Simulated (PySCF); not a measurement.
Gas-phase reaction: InH + 3 InCl3 = 4 InCl2 + HCl

Energies from PySCF, thermal terms from the rigid-rotor harmonic-oscillator model, ideal gas at 1 bar. † marks an energy on the PBE0/def2-TZVP geometry and frequencies. CCSD(T) freezes the core. Open shells (unrestricted): InCl2 (multiplicity 2); the rest are closed-shell singlets. B3LYP is the form with VWN-RPA correlation. In: scalar-relativistic def2 core potential, no spin-orbit coupling. InH, InCl2: computed as isolated molecules; such fragments, hydroxides, amides, oligomers or adducts are transient or little studied in the gas. CCSD(T) isn't extrapolated to the basis-set limit; its ΔH°(298 K) is 300.0 kJ in def2-SVP and 293.1 kJ in def2-TZVPP. The harmonic model lacks anharmonicity and excited electronic states, which grow with temperature; levels with a mode under 35 cm⁻¹ are left out. Soft modes under 120 cm⁻¹ make the harmonic entropy rough for InCl3, InCl2.

ΔH° and ΔS° at 298 K: B3LYP/def2-TZVP† 220 kJ, 213 J/K; CCSD(T)/def2-TZVPP† 293 kJ, 213 J/K; M06-2X/def2-TZVP† 244 kJ, 213 J/K.

Q: With the heat capacities included, give log10 K (1 bar) at 500, 600, 1000, 1200, 1600 K from B3LYP/def2-TZVP†, CCSD(T)/def2-TZVPP†, M06-2X/def2-TZVP†.

A: 
| T (K) | B3LYP/def2-TZVP† | CCSD(T)/def2-TZVPP† | M06-2X/def2-TZVP† |
|---|---|---|---|
| 500 | -11.9 | -19.6 | -14.5 |
| 600 | -8.2 | -14.6 | -10.3 |
| 1000 | -0.8 | -4.6 | -2.0 |
| 1200 | 1.0 | -2.2 | 0.0 |
| 1600 | 3.2 | 0.8 | 2.4 |
